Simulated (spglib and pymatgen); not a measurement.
Space group I4/mcm (No. 140); a = 7.9104 Å, b = 7.9104 Å, c = 11.5677 Å, α = 90.00°, β = 90.00°, γ = 90.00°

| atom | site | symmetry | x | y | z |
|---|---|---|---|---|---|
| La | 4a | 422 | 0.0000 | 0.0000 | 0.2500 |
| Fe | 16k | m.. | 0.2014 | 0.0637 | 0.0000 |
| Fe | 16l | ..m | 0.3808 | 0.1192 | 0.1803 |
| Fe | 4d | m.mm | 0.0000 | 0.5000 | 0.0000 |
| Si | 16l | ..m | 0.1762 | 0.3238 | 0.1200 |

Problem. Describe the stacking of atomic layers parallel to (100) and the surface mesh of an ideal cut.

Solution. Surface mesh 7.910 Å × 11.568 Å, angle 90.0°, area 91.50 Å². The stacking repeats (up to a lateral shift) every 3.955 Å. Layers (atoms within 0.1 Å grouped), per mesh:

| layer | height (Å) | atoms | gap to next (Å) |
|---|---|---|---|
| 1 | 0.00 | Fe2 | 0.20 |
| 2 | 0.20 | Si4 | 0.45 |
| 3 | 0.65 | Fe4 | 0.44 |
| 4 | 1.09 | Fe2 | 0.50 |
| 5 | 1.59 | Fe2 La2 | 0.50 |
| 6 | 2.10 | Fe2 | 0.44 |
| 7 | 2.54 | Fe4 | 0.45 |
| 8 | 2.99 | Si4 | 0.20 |
| 9 | 3.19 | Fe2 | 0.77 |

Coordinates from mp-662529 of the Materials Project (computed, not measured). (spglib and pymatgen; tolerance 0.01 Å.)
